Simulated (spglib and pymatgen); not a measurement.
Space group P4/mmm (No. 123); a = b = 3.1949 Å, c = 4.3797 Å, α = β = γ = 90.00°

```tsv
atom	site	symmetry	x	y	z
Sc	1a	4/mmm	0.0000	0.0000	0.0000
In	1d	4/mmm	0.5000	0.5000	0.5000
```

Question: Compute the powder pattern for Co Kα radiation (λ = 1.79026 Å).

Answer: Simulated powder pattern, Co Kα, λ = 1.79026 Å (kinematic, ideal powder, no thermal factors, no anomalous dispersion; the 30 strongest lines at most, above 1 %, up to 2θ = 90°):

```tsv
2θ (°)	d (Å)	I/Imax (%)	hkl
23.59	4.380	19	(001)
32.54	3.195	18	(100)
40.58	2.581	100	(101)
46.68	2.259	33	(110)
48.25	2.190	15	(002)
52.95	2.008	9.5	(111)
59.41	1.806	6.8	(102)
68.16	1.597	11	(200)
69.40	1.572	20	(112)
73.23	1.501	3.8	(201)
77.58	1.429	3.3	(210)
82.44	1.358	25	(211)
84.77	1.328	12	(103)
87.83	1.291	11	(202)
```

The structure is the DFT-relaxed one (GGA, GGA+U or r2SCAN) of Materials Project entry mp-1207100. Worked out with spglib and pymatgen to 0.01 Å.
